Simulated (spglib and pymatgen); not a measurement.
An unreduced description of a crystal follows.

```
CELL_PARAMETERS angstrom
      3.61969     7.04874    -6.77554
      8.41684     1.20676     0.40453
     -0.09414     2.49294    -5.47795
ATOMIC_POSITIONS crystal
  Ba 0.14896 0.62864 0.86299
  Ba 0.14896 0.12864 0.86299
  Mo 0.14896 0.87864 0.36299
  O  0.67768 0.11428 0.30555
  O  0.67768 0.11428 0.83427
  O  0.62024 0.64300 0.89171
  O  0.14896 0.11428 0.36299
  O  0.62024 0.64300 0.42043
  O  0.14896 0.64300 0.36299
  Y  0.14896 0.37864 0.36299
```

Reduce this cell to its standard setting and name the space group.

Cubic, point group m-3m, Pearson symbol cF40; the primitive cell holds 10 atoms. Sites, in one of the equivalent choices of origin:

Space group Fm-3m (No. 225); a = b = c = 8.513 Å, α = β = γ = 90.00°

```json
[
 {"atom": "Ba", "site": "8c", "symmetry": "-43m", "x": "0.2500", "y": "0.2500", "z": "0.2500"},
 {"atom": "Y", "site": "4b", "symmetry": "m-3m", "x": "0.5000", "y": "0.5000", "z": "0.5000"},
 {"atom": "Mo", "site": "4a", "symmetry": "m-3m", "x": "0.0000", "y": "0.0000", "z": "0.0000"},
 {"atom": "O", "site": "24e", "symmetry": "4m.m", "x": "0.0000", "y": "0.0000", "z": "0.2356"}
]
```

Coordinates from mp-1205669 of the Materials Project (computed, not measured). By spglib and pymatgen, symprec 0.01 Å.
